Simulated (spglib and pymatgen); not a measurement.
**YSiRh: one structure**

An unreduced description of a crystal follows.

```cif
data_Rh4Si4Y4
_chemical_formula_sum 'Rh4 Si4 Y4'
_space_group_name_H-M_alt 'P 1'
_space_group_IT_number 1
_cell_length_a 4.23206
_cell_length_b 10.96628
_cell_length_c 7.40422
_cell_angle_alpha 47.532
_cell_angle_beta 90.000
_cell_angle_gamma 112.701
loop_
_space_group_symop_operation_xyz
  'x, y, z'
loop_
_atom_site_label
_atom_site_type_symbol
_atom_site_fract_x
_atom_site_fract_y
_atom_site_fract_z
_atom_site_occupancy
Rh1 Rh 0.25835 0.72290 0.81085 1
Rh2 Rh 0.06303 0.02758 0.36995 1
Rh3 Rh 0.75835 0.22290 0.67463 1
Rh4 Rh 0.56303 0.52758 0.50617 1
Si1 Si 0.70838 0.67293 0.68919 1
Si2 Si 0.61300 0.07755 0.49161 1
Si3 Si 0.11300 0.57755 0.28457 1
Si4 Si 0.20838 0.17293 0.89623 1
Y1 Y 0.41115 0.87570 0.27994 1
Y2 Y 0.91115 0.37570 0.89994 1
Y3 Y 0.41023 0.37478 0.28086 1
Y4 Y 0.91023 0.87478 0.90086 1
```

What is the symmetry of this crystal? Give space group, standard cell and sites.

Orthorhombic, point group mmm, Pearson symbol oP12; the primitive cell holds 12 atoms. Sites, in one of the equivalent choices of origin:

Space group Pnma (No. 62); a = 6.894 Å, b = 4.232 Å, c = 7.404 Å, α = 90.00°, β = 90.00°, γ = 90.00°

| atom | site | symmetry | x | y | z |
|---|---|---|---|---|---|
| Y | 4c | .m. | 0.0005 | 0.7500 | 0.1900 |
| Si | 4c | .m. | 0.2977 | 0.2500 | 0.1035 |
| Rh | 4c | .m. | 0.1523 | 0.2500 | 0.4319 |

Structure: Materials Project mp-19728, relaxed with DFT. By spglib and pymatgen, symprec 0.01 Å.
